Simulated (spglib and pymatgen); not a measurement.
SbPb in Cmmm

Space group Cmmm (No. 65); a = 4.1516 Å, b = 5.3607 Å, c = 5.4535 Å, α = 90.00°, β = 90.00°, γ = 90.00°

| atom | site | symmetry | x | y | z |
|---|---|---|---|---|---|
| Sb | 2c | mmm | 0.0000 | 0.5000 | 0.5000 |
| Pb | 2a | mmm | 0.0000 | 0.0000 | 0.0000 |

What layers does a cut along (001) meet, and what is the surface unit cell?

Surface mesh 3.390 Å × 3.390 Å, angle 104.5°, area 11.13 Å². The stacking repeats (up to a lateral shift) every 5.453 Å. Layers (atoms within 0.1 Å grouped), per mesh:

```json
[
 {"layer": "1", "height (Å)": "0.00", "atoms": "Pb", "gap to next (Å)": "2.73"},
 {"layer": "2", "height (Å)": "2.73", "atoms": "Sb", "gap to next (Å)": "2.73"}
]
```

The structure is the DFT-relaxed one (GGA, GGA+U or r2SCAN) of Materials Project entry mp-1219460. Worked out with spglib and pymatgen to 0.01 Å.
